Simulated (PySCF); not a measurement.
ClO3Re, multiplicity 1. Atoms are numbered in the order given.

```xyz
5

Re     0.0000     0.0000    -0.2095
O     -1.3752    -0.7940    -0.7899
O      0.0000     1.5879    -0.7899
O      1.3752    -0.7940    -0.7899
Cl     0.0000     0.0000     2.0392
```

Geometry: PBE0-D3(BJ)/def2-SVP. The spin state was assumed, not searched. The isomer is the one that the SMILES or the coordinates give; other isomers of the formula were not compared. The def2 effective core potentials stand for the cores of Re; spin–orbit coupling is left out.

These are HF/def2-TZVP (PySCF) values and carry that method's errors.

ESP charges are fitted to the potential on shells at 1.4 to 2.0 van der Waals radii. Atomic charges (e):

```csv
atom,Mulliken,ESP fit,Löwdin
Re1,1.97,1.23,1.01
O2,-0.55,-0.38,-0.36
O3,-0.55,-0.38,-0.36
O4,-0.55,-0.38,-0.36
Cl5,-0.33,-0.10,0.06
```
